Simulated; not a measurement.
Pulling on the Al1–F2 bond in AlF (multiplicity 1 held). Energies count from the point at 1.672 Å.


```json
[
 {"level": "U-HF/cc-pV(D+d)Z", "energy at R = 6.686 Å (kcal/mol)": "112.52"},
 {"level": "U-MP2/cc-pV(D+d)Z", "energy at R = 6.686 Å (kcal/mol)": "152.98"},
 {"level": "U-SCS-MP2/cc-pV(D+d)Z", "energy at R = 6.686 Å (kcal/mol)": "149.19"},
 {"level": "U-CCSD/cc-pV(D+d)Z", "energy at R = 6.686 Å (kcal/mol)": "143.94"},
 {"level": "U-CCSD(T)/cc-pV(D+d)Z", "energy at R = 6.686 Å (kcal/mol)": "145.63"},
 {"level": "CASSCF(10,8)/cc-pV(D+d)Z", "energy at R = 6.686 Å (kcal/mol)": "154.79"},
 {"level": "SC-NEVPT2 on CASSCF(10,8)/cc-pV(D+d)Z", "energy at R = 6.686 Å (kcal/mol)": "146.02"},
 {"level": "FIC-NEVPT4(SD) on CASSCF(10,8)/cc-pV(D+d)Z", "energy at R = 6.686 Å (kcal/mol)": "143.27"},
 {"level": "FIC-MRCISD on CASSCF(10,8)/cc-pV(D+d)Z", "energy at R = 6.686 Å (kcal/mol)": "146.77"},
 {"level": "FIC-MRCISD+Q on CASSCF(10,8)/cc-pV(D+d)Z", "energy at R = 6.686 Å (kcal/mol)": "144.99"}
]
```

The rows run from 112.52 (U-HF/cc-pV(D+d)Z) to 154.79 kcal/mol (CASSCF(10,8)/cc-pV(D+d)Z). In cc-pV(D+d)Z the value moves U-HF 112.52, U-MP2 152.98, U-CCSD 143.94, U-CCSD(T) 145.63, a shift of 33.10 from U-HF to U-CCSD(T).

Unrestricted levels (U-) break spin symmetry where that is lower. Active spaces are followed from rest. Curves can end on different states.

Frozen-core correlation.

Doubts at one or more of the structures used: a spin-contaminated determinant (U-HF/cc-pV(D+d)Z, U-MP2/cc-pV(D+d)Z, U-SCS-MP2/cc-pV(D+d)Z, U-CCSD/cc-pV(D+d)Z, U-CCSD(T)/cc-pV(D+d)Z).

Run with Gaussian orbitals. Each number belongs to the level named beside it.
